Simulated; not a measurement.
Consider the strain energy of AlP, cell A over cell B. The value is E(A) − E(B), in meV per atom.

A: AlP (wurtzite, P6₃mc), 4 atoms in the cell, strained: lattice held at the given values; this is a cell whose start was taken from, or built on, an entry of a structure database, and that this text hasn't matched to a measured one, k-point mesh 9×9×5 on the run's own vectors.
```
CELL_PARAMETERS angstrom
      3.70894     0.00000     0.00000
     -1.85447     3.21204     0.00000
      0.00000     0.00000     6.46827
ATOMIC_POSITIONS crystal
  Al 0.33333 0.66667 0.00514
  Al 0.66667 0.33333 0.50514
  P  0.33333 0.66667 0.36986
  P  0.66667 0.33333 0.86986
```

B: AlP (wurtzite, P6₃mc), 4 atoms in the cell, strained: lattice held at the given values; this is a cell whose start was taken from, or built on, an entry of a structure database, and that this text hasn't matched to a measured one, k-point mesh 9×9×5 on the run's own vectors.
```yaml
crystal:
  lattice:
    - [3.86348, 0.00000, 0.00000]
    - [-1.93174, 3.34587, 0.00000]
    - [0.00000, 0.00000, 6.34144]
  atoms:
    - { symbol: Al, position: [0.33333, 0.66667, 0.00007] }
    - { symbol: Al, position: [0.66667, 0.33333, 0.50007] }
    - { symbol: P, position: [0.33333, 0.66667, 0.37493] }
    - { symbol: P, position: [0.66667, 0.33333, 0.87493] }
```

Plane-wave PAW calculations with the program, its default PAW set, cutoff 420 eV. The structures are at rest with PBE, within the held lattices; other levels are single points on them. HSE06 runs on coarser k-point meshes, mended by the PBE difference between the two meshes. Neutral cells; Fermi-Dirac smearing of at most 0.05 eV in the solids, energies taken to zero width. The lattices are those relaxed with PBE or held as stated, so at other levels the solids can be strained, which adds to the spread. A dispersion term (D3(BJ), or D4 for r2SCAN) was computed beside these levels and is taken off wherever the name lacks it. The PAW files were made for PBE and serve at the other functionals too. Space groups of crystals are read within 0.01 Å. Static lattices, no vibrational contributions.

Question: What value does HSE06 give?

Answer: 45 meV/atom for A less B, so AlP (wurtzite, P6₃mc) (B) lies lower.

Question: What do the other levels give, and how wide is the spread?

Answer: 
```json
[
 {"Level": "PBE", "value (meV/atom)": "54", "less HSE06": "9"}
]
```

The levels shown span 9 meV/atom, from HSE06 (45) to PBE (54).
